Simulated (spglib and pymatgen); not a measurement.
## YAg$_{3}$(PS$_{4}$)$_{2}$: a form to analyse

YAg3(PS4)2: monoclinic, a = 17.2235 Å, b = 9.3432 Å, c = 9.4907 Å, α = 90.00°, β = 123.43°, γ = 90.00°.

Problem. Compute d for (2 2 -1) and (122) and their interplanar angle.

Solution. d(2 2 -1) = 4.024 Å, d(122) = 2.734 Å, angle between normals 65.2°; both lie in the zone [6 -5 2].

Problem. Compute d for (3 -1 0) and (130) and their interplanar angle.

Solution. d(3 -1 0) = 4.264 Å, d(130) = 3.044 Å, angle between normals 104.9°; both lie in the zone [001].

Problem. Give the spacings of the planes (-1 3 3) and (012) and the angle between them.

Solution. d(-1 3 3) = 2.121 Å, d(012) = 3.646 Å, angle between normals 21.5°; both lie in the zone [3 2 -1].

Structure: Materials Project mp-561467, relaxed with DFT. Worked out with spglib and pymatgen to 0.01 Å.
